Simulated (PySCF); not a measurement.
Gas-phase reaction: 3 CH3SiH ⇌ CH3SiH3 + 2 Si + C2H6

Energies from PySCF, thermal terms from the rigid-rotor harmonic-oscillator model, ideal gas at 1 bar. † marks an energy on the PBE0/def2-TZVP geometry and frequencies. CCSD(T) freezes the core. Open shells (unrestricted): Si (multiplicity 3); the rest are closed-shell singlets. Spin-orbit splitting is ignored; it lowers the true energy and changes the entropy of Si. B3LYP is the form with VWN-RPA correlation. CH3SiH: computed as isolated molecules; such fragments, hydroxides, amides, oligomers or adducts are transient or little studied in the gas. CCSD(T) isn't extrapolated to the basis-set limit.

| level | ΔH°(298 K), kJ |
|---|---|
| B3LYP/def2-TZVP† | 161 |
| CCSD(T)/def2-TZVPP† | … |
| HF/def2-TZVP† | -24 |
| PBE0/def2-SVP† | … |
| LDA/def2-TZVP† | … |
| ωB97X-V/def2-TZVP† | 174 |

Problem. Some entries are withheld; supply them.

Solution. 
- CCSD(T)/def2-TZVPP†, ΔH°(298 K), kJ: 146
- PBE0/def2-SVP†, ΔH°(298 K), kJ: 136
- LDA/def2-TZVP†, ΔH°(298 K), kJ: 233
